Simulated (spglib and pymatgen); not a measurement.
```
Ca2CrIrO6
1.0
    5.38596     0.00000     0.00000
    0.00000     5.56248     0.00000
   -5.37830     0.00000     7.71353
Ca Cr Ir O
4 2 2 12
Direct
  0.73704   0.05448   0.75063
  0.26296   0.94552   0.24937
  0.26296   0.55448   0.74937
  0.73704   0.44552   0.25063
  0.00000   0.50000   0.00000
  0.00000   0.00000   0.50000
  0.50000   0.50000   0.50000
  0.50000   0.00000   0.00000
  0.15919   0.52726   0.25142
  0.84081   0.47274   0.74858
  0.84081   0.02726   0.24858
  0.15919   0.97274   0.75142
  0.74986   0.79880   0.95216
  0.25014   0.20120   0.04784
  0.25014   0.29880   0.54784
  0.74986   0.70120   0.45216
  0.34999   0.79642   0.54712
  0.65001   0.20358   0.45288
  0.65001   0.29642   0.95288
  0.34999   0.70358   0.04712
```

Question: Give the reciprocal lattice vectors (with 2π) and the volume of the Brillouin zone.

Answer: rows in 1/Å:
```
1.1666  0.0000  0.8134
0.0000  1.1296  0.0000
0.0000  0.0000  0.8146
```

Zone volume 1.073 Å⁻³.

Question: How many irreducible k-points remain of a Γ-centred 5×4×3 mesh, with time reversal?

Answer: 24 of 60.

Structure: Materials Project mp-1367307, relaxed with DFT. (spglib and pymatgen; tolerance 0.01 Å.)
